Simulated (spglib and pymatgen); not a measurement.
Space group Fmmm (No. 69); a = 5.7378 Å, b = 9.4926 Å, c = 9.8790 Å, α = 90.00°, β = 90.00°, γ = 90.00°

```
atom  site  symmetry       x       y       z
----  ----  --------  ------  ------  ------
Nb      8f       222  0.2500  0.2500  0.2500
Sn      8h       m2m  0.0000  0.3465  0.0000
Sb      8i       mm2  0.0000  0.0000  0.1509
```

**Question.** Decompose the zone-centre vibrations into irreducible representations and say which are IR or Raman active.

**Answer.** Point group mmm, 6 atoms in the primitive cell, 18 modes. Γ = 2Ag + 2B1g + 2B2g + 3B3g + 3B1u + 3B2u + 3B3u. Acoustic: B1u + B2u + B3u. IR active: 2B1u + 2B2u + 2B3u. Raman active: 2Ag + 2B1g + 2B2g + 3B3g. Silent: none. (Labels as in phonopy's character tables, standard setting.)

Structure: Materials Project mp-1220345, relaxed with DFT. By spglib and pymatgen, symprec 0.01 Å.
